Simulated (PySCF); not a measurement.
Gas-phase reaction: 3 WOCl₄ ⇌ 2 WCl₆ + WO₃

Energies from PySCF, thermal terms from the rigid-rotor harmonic-oscillator model, ideal gas at 1 bar. † marks an energy on the PBE0/def2-TZVP geometry and frequencies; other levels use their own. MP2 and CCSD(T) freeze the core. All species are closed-shell singlets. W: scalar-relativistic def2 core potential, no spin-orbit coupling. MP2 isn't extrapolated to the basis-set limit; its ΔH°(298 K) is 511.9 kJ in def2-SVP and 536.4 kJ in def2-TZVPP. CCSD(T) isn't extrapolated to the basis-set limit. The harmonic model lacks anharmonicity and excited electronic states, which grow with temperature; levels with a mode under 35 cm⁻¹ are left out. Soft modes under 120 cm⁻¹ make the harmonic entropy rough for WOCl₄, WCl₆. Warning, large T1 diagnostic: WCl₆, WO₃, WOCl₄ (CCSD(T)/def2-SVP†).

ΔH° and ΔS° at 298 K: CCSD(T)/def2-SVP† 501 kJ, -39 J/K; MP2/def2-SVP† 512 kJ, -39 J/K; MP2/def2-TZVPP† 536 kJ, -39 J/K; PBE0/def2-TZVP 509 kJ, -39 J/K; LDA/def2-TZVP† 438 kJ, -39 J/K.

Task: With the heat capacities included, give log10 K (1 bar) at 500, 600, 800, 1400, 2000 K from CCSD(T)/def2-SVP†, MP2/def2-SVP†, MP2/def2-TZVPP†, PBE0/def2-TZVP, LDA/def2-TZVP†.

Result: 
```tsv
T (K)	CCSD(T)/def2-SVP†	MP2/def2-SVP†	MP2/def2-TZVPP†	PBE0/def2-TZVP	LDA/def2-TZVP†
500	-54.4	-55.5	-58.1	-55.2	-47.8
600	-45.7	-46.6	-48.7	-46.4	-40.2
800	-34.7	-35.4	-37.0	-35.3	-30.6
1400	-20.7	-21.1	-22.0	-21.0	-18.3
2000	-15.1	-15.3	-16.0	-15.3	-13.4
```
